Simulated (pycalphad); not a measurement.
## Effect of Cu content in Al-Mg-Cu

CALPHAD calculation (pycalphad, COST 507 light-alloy database (1999)), 1 atm. The database dates from 1999; later assessments differ in places, in temperatures and in the compounds included. Phase fractions are per mole of atoms. Kinetics are ignored, which matters at the lower temperatures.

| alloy | liquidus (K) | first solid | solidus (K) | phases at 375 K |
|---|---|---|---|---|
| Al-2.01Mg-1.74Cu (at.%) | 914 | fcc | 815 | fcc 0.93, SPHASE 0.07 |
| Al-2.01Mg-5.22Cu (at.%) | 894 | fcc | 789 | fcc 0.82, ALCU_THETA 0.10, SPHASE 0.08 |
| Al-2.01Mg-6.96Cu (at.%) | 883 | fcc | 787 | fcc 0.77, ALCU_THETA 0.15, SPHASE 0.08 |
| Al-2.01Mg-13.92Cu (at.%) | ? | fcc | 776 | ? |
| Al-2.01Mg-20.88Cu (at.%) | 832 | ALCU_THETA | 776 | ALCU_THETA 0.57, fcc 0.35, SPHASE 0.08 |
| Al-2.01Mg-27.84Cu (at.%) | 856 | ALCU_THETA | 776 | ALCU_THETA 0.78, fcc 0.14, SPHASE 0.08 |

Problem. What belongs in the gaps?

Solution. 
- Al-2.01Mg-13.92Cu (at.%), liquidus (K): 838
- Al-2.01Mg-13.92Cu (at.%), phases at 375 K: fcc 0.56, ALCU_THETA 0.36, SPHASE 0.08

Database names, with the compositions (at.%) that they take in these runs: ALCU_THETA: Al 67 Cu 32; SPHASE: Al 50 Mg 25 Cu 25.
